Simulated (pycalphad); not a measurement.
All values are pycalphad results on the COST 507 light-alloy database (1999) (1 atm), not direct measurements. These are 1990s assessments: newer ones move some temperatures and phases. Not assessed as a whole: an extrapolation from subsystems, which can miss ternary compounds. Diffusion is slow at the low end, where real alloys seldom reach equilibrium.

Question: How does the equilibrium phase assembly of Al-3.348Cu-1.227Zn (wt.%) change on cooling from 1100 K to 360 K?

Answer: 
```json
[
 {"T (K)": "922.5", "phases above": "liquid", "phases below": "fcc + liquid"},
 {"T (K)": "850.2", "phases above": "fcc + liquid", "phases below": "fcc"},
 {"T (K)": "758.9", "phases above": "fcc", "phases below": "ALCU_THETA + fcc"}
]
```
Changes were sought between steps of 20 K, so a narrower field can be missed.

Database names, with the compositions (at.%) that they take in these runs: ALCU_THETA: Al 67 Cu 32.
